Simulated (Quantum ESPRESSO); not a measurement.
```yaml
crystal:
  lattice:
    - [0.00000, 5.69843, 5.69843]
    - [5.69843, 0.00000, 5.69843]
    - [5.69843, 5.69843, 0.00000]
  atoms:
    - { symbol: K, position: [0.75000, 0.75000, 0.75000] }
    - { symbol: K, position: [0.25000, 0.25000, 0.25000] }
    - { symbol: K, position: [0.50000, 0.50000, 0.50000] }
    - { symbol: Sc, position: [0.00000, 0.00000, 0.00000] }
    - { symbol: Br, position: [0.76852, 0.23148, 0.23148] }
    - { symbol: Br, position: [0.23148, 0.76852, 0.76852] }
    - { symbol: Br, position: [0.23148, 0.76852, 0.23148] }
    - { symbol: Br, position: [0.76852, 0.23148, 0.76852] }
    - { symbol: Br, position: [0.23148, 0.23148, 0.76852] }
    - { symbol: Br, position: [0.76852, 0.76852, 0.23148] }
```
Geometry: a computed entry of the Materials Project; it was not checked against measured cells. It is K3ScBr6 in Fm-3m; whether this form has been observed was not checked. Stability against distortions was not tested. The run has no spin polarisation.

A lattice sum over point charges, one formal value an element (K +1, Sc +3, Br -1), with no Sternheimer factor, costs far less than a self-consistent run. Taken along the main axis of each site's self-consistent tensor, it gives:

```tsv
site	V along that axis, point charges (a.u.)
Br (atoms 5, 6, 7, 8, 9, 10)	0.042
```

Q: How do the values of the PAW reconstruction of the field gradient on a scalar-relativistic PBE ground state (a modified build of Quantum ESPRESSO, JTH datasets) compare?

A: 
```tsv
site	Vzz, PAW (a.u.)	PAW over point charges
Br	1.036	25
```
  Cores are frozen. Against all-electron runs on small test molecules, this scheme's |Vzz| missed by −5 % on Br.
